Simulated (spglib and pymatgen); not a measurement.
# PrHo$_{3}$ in P6₃/mmc

Space group P6₃/mmc (No. 194); a = b = 7.288 Å, c = 5.813 Å, α = β = 90.00°, γ = 120.00°

| atom | site | symmetry | x | y | z |
|---|---|---|---|---|---|
| Pr | 2d | -6m2 | 0.6667 | 0.3333 | 0.2500 |
| Ho | 6h | mm2 | 0.1639 | 0.3279 | 0.2500 |

All Ho atoms are moved by 0.15 Å along [001], the rest is kept.

### Question
Give the symmetry of the changed crystal and its independent sites.

### Answer
Hexagonal, point group 6mm (order 12, from 24), Pearson symbol hP8. Geometry alone; nothing is said of energy. Sites in one of the equivalent settings:

Space group P6₃mc (No. 186); a = b = 7.2878 Å, c = 5.8125 Å, α = β = 90.00°, γ = 120.00°

| atom | site | symmetry | x | y | z |
|---|---|---|---|---|---|
| Pr | 2b | 3m. | 0.6667 | 0.3333 | 0.2500 |
| Ho | 6c | .m. | 0.1639 | 0.3279 | 0.2758 |

Structure: Materials Project mp-975658, relaxed with DFT. Worked out with spglib and pymatgen to 0.01 Å.
